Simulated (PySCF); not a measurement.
C₅H₆O₂, SMILES C#CCCC(=O)O (GFN2-xTB optimised geometry):

```
13

C      1.594     1.646     0.000
C      0.398     1.646     0.000
C     -1.050     1.623     0.031
C     -1.561     0.517     0.964
C     -1.291    -0.846     0.374
O     -1.419    -1.144    -0.782
O     -0.901    -1.723     1.306
H      2.643     1.656    -0.017
H     -1.425     1.438    -0.979
H     -1.417     2.594     0.372
H     -2.643     0.612     1.082
H     -1.093     0.577     1.946
H     -0.739    -2.594     0.910
```

Computed with CAM-B3LYP/def2-TZVP (PySCF).

Q: What are the frontier orbital energies and the dipole moment?

A: HOMO-2 -9.70 eV, HOMO-1 -9.30 eV, HOMO -9.24 eV, LUMO 1.21 eV, LUMO+1 1.70 eV; dipole moment 1.70 D.

On the same geometry PBE/def2-TZVP (PySCF) gives HOMO-2 -6.68 eV, HOMO-1 -6.61 eV, HOMO -6.52 eV, LUMO -1.06 eV, LUMO+1 -0.13 eV; dipole moment 1.63 D.

Meta-Löwdin charges at CAM-B3LYP/def2-TZVP: C1 -0.23, C2 -0.03, C3 -0.20, C4 -0.23, C5 0.54, O6 -0.47, O7 -0.47, H8 0.17, H9 0.15, H10 0.14, H11 0.14, H12 0.13, H13 0.36.
